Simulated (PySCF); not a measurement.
Gas-phase reaction: SnHCl + 2 HCl = SnCl3 + 3 H

Computed with PySCF and rigid-rotor harmonic-oscillator thermochemistry at 1 bar. † marks an energy on the PBE0/def2-TZVP geometry and frequencies. MP2 and CCSD(T) freeze the core. Open shells (unrestricted): SnCl3 (multiplicity 2), H (multiplicity 2); the rest are closed-shell singlets. B3LYP is the form with VWN-RPA correlation. Sn: scalar-relativistic def2 core potential, no spin-orbit coupling. SnHCl, SnCl3: computed as isolated molecules; such fragments, hydroxides, amides, oligomers or adducts are transient or little studied in the gas. MP2 isn't extrapolated to the basis-set limit; its ΔH°(298 K) is 475.9 kJ in def2-SVP and 516.0 kJ in def2-TZVPP. CCSD(T) isn't extrapolated to the basis-set limit. The harmonic model lacks anharmonicity and excited electronic states, which grow with temperature; levels with a mode under 35 cm⁻¹ are left out. Soft modes under 120 cm⁻¹ make the harmonic entropy rough for SnCl3.

| level | ΔE electronic, kJ | ΔH°(298 K), kJ | ΔS°(298 K), J/K | ΔG°(2000 K), kJ |
|---|---|---|---|---|
| B3LYP/def2-TZVP† | 596 | 561 | 48 | 395 |
| CCSD(T)/def2-SVP† | 566 | 531 | 48 | 366 |
| HF/def2-TZVP† | 416 | 381 | 48 | 215 |
| M06-2X/def2-TZVP† | 532 | 496 | 48 | 331 |
| MP2/def2-TZVPP† | 551 | 516 | 48 | 351 |
| PBE/def2-TZVP† | 549 | 513 | 48 | 348 |
| PBE0/def2-QZVP† | 555 | 520 | 48 | 355 |
| PBE0/def2-SVP† | 542 | 507 | 48 | 342 |
| r2SCAN/def2-TZVP† | 544 | 509 | 48 | 344 |
| ωB97X-V/def2-TZVP† | 568 | 533 | 48 | 368 |
ΔH° is lowest at HF/def2-TZVP† and highest at B3LYP/def2-TZVP†. No reference value is set beside these.
